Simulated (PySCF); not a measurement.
Gas-phase reaction: SnHCl3 + Cl ⇌ SnCl3 + HCl

Computed with PySCF and rigid-rotor harmonic-oscillator thermochemistry at 1 bar. † marks an energy on the PBE0/def2-TZVP geometry and frequencies; other levels use their own. MP2 freezes the core. Open shells (unrestricted): Cl (multiplicity 2, electronic degeneracy 6), SnCl3 (multiplicity 2); the rest are closed-shell singlets. Spin-orbit splitting is ignored; it lowers the true energy and changes the entropy of Cl. B3LYP is the form with VWN-RPA correlation. Sn: scalar-relativistic def2 core potential, no spin-orbit coupling. SnHCl3, SnCl3: computed as isolated molecules; such fragments, hydroxides, amides, oligomers or adducts are transient or little studied in the gas. MP2 isn't extrapolated to the basis-set limit; its ΔH°(298 K) is -117.7 kJ in def2-SVP and -137.2 kJ in def2-TZVPP. The harmonic model lacks anharmonicity and excited electronic states, which grow with temperature; levels with a mode under 35 cm⁻¹ are left out. Soft modes under 120 cm⁻¹ make the harmonic entropy rough for SnHCl3, SnCl3.

```
level              ΔE electronic, kJ  ΔH°(298 K), kJ  ΔS°(298 K), J/K  ΔG°(600 K), kJ
-----------------  -----------------  --------------  ---------------  --------------
B3LYP/def2-TZVP†                -150            -150               24            -164
M06-2X/def2-TZVP†               -151            -151               24            -165
MP2/def2-SVP†                   -118            -118               24            -132
PBE/def2-SVP                    -166            -165               26            -180
PBE0/def2-QZVP†                 -151            -151               24            -165
r2SCAN/def2-TZVP†               -155            -154               24            -168
```
ΔH° is lowest at PBE/def2-SVP and highest at MP2/def2-SVP†. No reference value is set beside these.
